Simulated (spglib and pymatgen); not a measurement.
**Zn$_{2}$In$_{2}$S$_{5}$: one structure**

Zn2In2S5: trigonal, a = 3.9220 Å, b = 3.9220 Å, c = 46.8973 Å, α = 90.00°, β = 90.00°, γ = 120.00°.

Question: Give the spacings of the planes (3 -2 2) and (301) and the angle between them.

Answer: d(3 -2 2) = 1.282 Å, d(301) = 1.132 Å, angle between normals 40.9°; both lie in the zone [-2 3 6].

Question: Give the spacings of the planes (-1 0 1) and (0 2 -1) and the angle between them.

Answer: d(-1 0 1) = 3.388 Å, d(0 2 -1) = 1.697 Å, angle between normals 120.1°; both lie in the zone [-2 -1 -2].

Question: Give the spacings of the planes (213) and (3 2 -1) and the angle between them.

Answer: d(213) = 1.279 Å, d(3 2 -1) = 0.779 Å, angle between normals 7.1°; both lie in the zone [-7 11 1].

Structure: Materials Project mp-542644, relaxed with DFT. Worked out with spglib and pymatgen to 0.01 Å.
